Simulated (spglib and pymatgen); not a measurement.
# GdYScSbO7 in Imma

```cif
data_Gd4O28Sb4Sc4Y4
_chemical_formula_sum 'Y4 Gd4 Sc4 Sb4 O28'
_space_group_name_H-M_alt 'Imma'
_space_group_IT_number 74
_space_group_name_Hall '-I 2b 2'
_cell_length_a 7.38572
_cell_length_b 7.46369
_cell_length_c 10.44080
_cell_angle_alpha 90.000
_cell_angle_beta 90.000
_cell_angle_gamma 90.000
loop_
_space_group_symop_operation_xyz
  'x, y, z'
  '-x, -y, -z'
  '-x, -y+1/2, z'
  'x, y+1/2, -z'
  'x, -y, -z'
  '-x, y, z'
  '-x, y+1/2, -z'
  'x, -y+1/2, z'
  'x+1/2, y+1/2, z+1/2'
  '-x+1/2, -y+1/2, -z+1/2'
  '-x+1/2, -y, z+1/2'
  'x+1/2, y, -z+1/2'
  'x+1/2, -y+1/2, -z+1/2'
  '-x+1/2, y+1/2, z+1/2'
  '-x+1/2, y, -z+1/2'
  'x+1/2, -y, z+1/2'
loop_
_atom_site_label
_atom_site_type_symbol
_atom_site_symmetry_multiplicity
_atom_site_Wyckoff_symbol
_atom_site_fract_x
_atom_site_fract_y
_atom_site_fract_z
_atom_site_occupancy
Y1 Y 4 d 0.25000 0.25000 0.75000 1
Gd1 Gd 4 b 0.00000 0.00000 0.50000 1
Sc1 Sc 4 c 0.25000 0.25000 0.25000 1
Sb1 Sb 4 a 0.00000 0.00000 0.00000 1
O1 O 4 e 0.00000 0.25000 0.63170 1
O2 O 4 e 0.00000 0.75000 0.07370 1
O3 O 4 e 0.00000 0.25000 0.34770 1
O4 O 16 j 0.19980 0.02970 0.12600 1
```

Q: Do the factor-group analysis of the Γ-point phonons.

A: Point group mmm, 22 atoms in the primitive cell, 66 modes. Γ = 6Ag + 3B1g + 6B2g + 6B3g + 7Au + 14B1u + 12B2u + 12B3u. Acoustic: B1u + B2u + B3u. IR active: 13B1u + 11B2u + 11B3u. Raman active: 6Ag + 3B1g + 6B2g + 6B3g. Silent: 7Au. (Labels as in phonopy's character tables, standard setting.)

The structure is the DFT-relaxed one (GGA, GGA+U or r2SCAN) of Materials Project entry mp-1224479. Analysis: spglib and pymatgen, 0.01 Å.
